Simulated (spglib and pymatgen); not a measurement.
HfScGe$_{4}$ in Amm2

```cif
data_Ge8Hf2Sc2
_chemical_formula_sum 'Hf2 Sc2 Ge8'
_space_group_name_H-M_alt 'Amm2'
_space_group_IT_number 38
_space_group_name_Hall 'A 2 -2'
_cell_length_a 3.75080
_cell_length_b 3.81144
_cell_length_c 15.13490
_cell_angle_alpha 90.000
_cell_angle_beta 90.000
_cell_angle_gamma 90.000
loop_
_space_group_symop_operation_xyz
  'x, y, z'
  '-x, -y, z'
  '-x, y, z'
  'x, -y, z'
  'x, y+1/2, z+1/2'
  '-x, -y+1/2, z+1/2'
  '-x, y+1/2, z+1/2'
  'x, -y+1/2, z+1/2'
loop_
_atom_site_label
_atom_site_type_symbol
_atom_site_symmetry_multiplicity
_atom_site_Wyckoff_symbol
_atom_site_fract_x
_atom_site_fract_y
_atom_site_fract_z
_atom_site_occupancy
Hf1 Hf 2 a 0.00000 0.00000 0.89431 1
Sc1 Sc 2 b 0.50000 0.50000 0.60544 1
Ge1 Ge 2 a 0.00000 0.00000 0.55574 1
Ge2 Ge 2 b 0.50000 0.50000 0.94230 1
Ge3 Ge 2 a 0.00000 0.00000 0.25205 1
Ge4 Ge 2 b 0.50000 0.50000 0.25016 1
```

Decompose the zone-centre vibrations into irreducible representations and say which are IR or Raman active.

Point group mm2, 6 atoms in the primitive cell, 18 modes. Γ = 6A1 + 6B1 + 6B2. Acoustic: A1 + B1 + B2. IR active: 5A1 + 5B1 + 5B2. Raman active: 5A1 + 5B1 + 5B2. Silent: none. (Labels as in phonopy's character tables, standard setting.)

Coordinates from mp-1224337 of the Materials Project (computed, not measured). Worked out with spglib and pymatgen to 0.01 Å.
